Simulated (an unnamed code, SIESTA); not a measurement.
A SIESTA input for a self-consistent single point of TiPd (P1, 2 atoms in the cell) (DFT, GGA PBEsol, numerical atomic orbitals TZP, PseudoDojo PBEsol standard norm-conserving potentials (rewritten from UPF to PSML)):

```
# files in the folder: Ti.psml Pd.psml (PseudoDojo PBEsol standard)
SystemName  TiPd
SystemLabel siesta

NumberOfAtoms                2
NumberOfSpecies              2
%block ChemicalSpeciesLabel
  1 22 Ti
  2 46 Pd
%endblock ChemicalSpeciesLabel
LatticeConstant              1.0 Bohr
%block LatticeVectors
     6.001392227    0.000000000    0.000000000
     0.000000000    6.001392227    0.000000000
     0.000000000    0.000000000    6.001392227
%endblock LatticeVectors
AtomicCoordinatesFormat      Ang
%block AtomicCoordinatesAndAtomicSpecies
     1.622401891    1.600250686    1.597875188  1
    -0.034501891   -0.012350686   -0.009975188  2
%endblock AtomicCoordinatesAndAtomicSpecies

XC.functional                GGA
XC.authors                   PBEsol
PAO.BasisSize                TZP
PAO.EnergyShift              0.01 Ry
MeshCutoff                   300 Ry
%block kgrid.MonkhorstPack
    9   0   0  0.0
    0   9   0  0.0
    0   0   9  0.0
%endblock kgrid.MonkhorstPack
OccupationFunction           MP
OccupationMPOrder            0
ElectronicTemperature        580.23 K

MaxSCFIterations             150
SCF.Mixer.Method             Pulay
SCF.Mixer.Weight             0.1
SCF.Mixer.History            8
SCF.DM.Tolerance             1.0E-05
Diag.ParallelOverK           true
WriteForces                  true
```

Translate this input to the unnamed code.

One input that does it (others would too):

Input for the unnamed code:
```yaml
# TiPd
crystal:
  lattice:
    - [3.17580000, 0.00000000, 0.00000000]
    - [0.00000000, 3.17580000, 0.00000000]
    - [0.00000000, 0.00000000, 3.17580000]
  atoms:
    - { symbol: Ti, position: [0.51086400, 0.50388900, 0.50314100] }
    - { symbol: Pd, position: [-0.01086400, -0.00388900, -0.00314100] }
kpoints:
  mp_grid:
    grid: [9, 9, 9]
hamiltonian:
  xc: pbesol
  pseudopotentials:
    paw: { folder: ./paw }
    kind: paw
scf:
  occupations:
    method: gaussian
    width: 0.05
output:
  forces: true
  eigenvalues: true
  stress: true
```

Basis settings and potentials, where a program has them, do not carry over. This input uses DFT, PBEsol, plane waves, PAW files made with PBE.

The starting cell comes from a database of computed structures (which also holds hypothetical and non-ambient phases and stackings), without a prior relaxation at this level. Its atoms were displaced at random from the sites of space group no. 221.
